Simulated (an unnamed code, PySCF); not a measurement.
Bond stretch in Al2, triplet.

- UCCSDT = CCSDT on UHF/aug-cc-pVDZ, frozen core (unnamed code)
- UMP2/6-31G* = unrestricted MP2 (frozen core)/6-31G*, spherical d in PySCF 2.14.0
- MRCISD+Q = FIC MRCISD+Q on CASSCF(6,8)/aug-cc-pVDZ, frozen core (unnamed code)
- NEVPT2 = unnamed code with SC NEVPT2 on CASSCF(6,8)/aug-cc-pVDZ, frozen core
- ROHF/aug-cc-pVDZ (unnamed code)

Energies are in eV, each relative to the lowest point of its own curve near equilibrium.

```
R / Å  UCCSDT  UMP2/6-31G*  MRCISD+Q  NEVPT2   ROHF
-----  ------  -----------  --------  ------  -----
2.63    0.039          ___     0.039   0.047  0.047
2.73    0.000        0.000     0.001   0.004  0.004
2.81    0.000        0.020     0.000   0.000  0.000
2.87    0.013        0.049     0.013   0.011  0.011
3.07    0.114        0.197     0.112   0.105  0.105
3.15    0.169        0.292     0.167   0.158  0.160
3.36    0.331          ___     0.326   0.317  0.330
3.65    0.558          ___     0.544   0.540  0.518
4.17    0.884        0.985     0.846   0.860  0.673
4.51    1.024        1.047     0.976   1.000  0.723
4.90    1.122        1.091         —       —  0.757
5.43    1.185        1.126         —       —    ___
6.04    1.215        1.146         —       —  0.800
6.74    1.230        1.156         —       —    ___
7.45    1.236        1.161         —       —    ___
8.36    1.240        1.164         —       —  0.815
```

What belongs in the gaps?


- 2.63, UMP2/6-31G*: 0.012
- 3.36, UMP2/6-31G*: 0.556
- 3.65, UMP2/6-31G*: 0.789
- 5.43, ROHF: 0.784
- 6.74, ROHF: 0.808
- 7.45, ROHF: 0.813

A dash means that the run gave no value there, or that the column was ended at a point which the program doubted or which failed a test of continuity chosen for this set; such a test can also cut sound points.

The scan ran from 2.15 to 8.36 Å; beyond the distances shown full CI changes its symmetry label.
